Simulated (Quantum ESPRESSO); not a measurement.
```xyz
4
Lattice="1.6885 0.9748 6.4743 -1.6885 0.9748 6.4743 0.0000 -1.9497 6.4743" Properties=species:S:1:pos:R:3 pbc="T T T"
Rb     0.0000     0.0000     0.0000
Lu     0.0000     0.0000     9.7115
O      0.0000     0.0000    15.0737
O      0.0000     0.0000     4.3492
```
The geometry is a computed Materials Project entry, not a measured one. It is RbLuO2 in R-3m; whether this form has been observed was not checked. Stability against distortions was not tested. Forces on the atoms reach 1.02 eV/Å at this level. The run has no spin polarisation.

A lattice sum over point charges, one formal value an element (Rb +1, Lu +3, O -2), with no Sternheimer factor, costs far less than a self-consistent run. Taken along the main axis of each site's self-consistent tensor, it gives:

```json
[
 {"site": "Rb (atom 1)", "V along that axis, point charges (a.u.)": "-0.024"},
 {"site": "Lu (atom 2)", "V along that axis, point charges (a.u.)": "0.012"}
]
```

Problem. How do the values of PBE PAW (JTH datasets; density from pw.x of a modified build of Quantum ESPRESSO, gradients reconstructed from it by a script) compare?

Solution. 
```csv
site,"Vzz, PAW (a.u.)",PAW over point charges
Rb,-1.417,60
Lu,1.986,160
```
  Cores are frozen. Rb, Lu had no test against all-electron runs. Spin–orbit coupling is left out, a limit on Lu.
